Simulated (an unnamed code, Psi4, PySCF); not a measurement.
H2I2Si (SMILES I[SiH2]I), singlet, geometry from GFN2-xTB (core potentials on I). Base run: CAMB3LYP/def2-SVPD (PySCF).

Input for PySCF:
```python
from pyscf import gto, scf, dft

mol = gto.M(
    atom='''
Si    0.00263397   -1.21615354    0.04590132
I     2.00783398    0.20206692   -0.01564962
I    -2.00869176    0.19398498    0.00070142
H     0.00918848   -1.93604203    1.30014916
H    -0.00060186   -2.02855865   -1.15051312
''',
    basis='def2-svpd',
    ecp={'I': 'def2-svpd'},
    verbose=4,
)

mf = dft.RKS(mol)
mf.xc = 'camb3lyp'
mf.kernel()
```

The same geometry, method and basis name were run in the unnamed code and Psi4 and PySCF, at each program's defaults and at the settings that a row names. The base is PySCF at its defaults. Differences at the defaults can come from grids, fitting, cores and function types together.

```
code and settings                                                                             ΔE vs base (mEh)  basis functions      E (Eh)  SCF cycles  dipole (D)
--------------------------------------------------------------------------------------------  ----------------  ---------------  ----------  ----------  ----------
PySCF, defaults (exact integrals, its default grid, spherical functions)                                 0.000              110  -886.08105          11        1.18
Psi4, defaults (density fitting with its default set, its default grid, spherical functions)             0.003              110  -886.08105           8        1.18
unnamed code, defaults (factorised integrals, its default grid, spherical functions)                           0.004              110  -886.08105           -           -
PySCF, density fitting with def2-universal-jkfit                                                        -0.034              110  -886.08109          11        1.18
PySCF, fine grid                                                                                         0.004              110  -886.08105          11        1.18
Psi4, exact integrals, spherical functions, fine grid                                                    0.002              110  -886.08105          11        1.18
unnamed code, high accuracy                                                                                    0.004              110  -886.08105           -           -
```
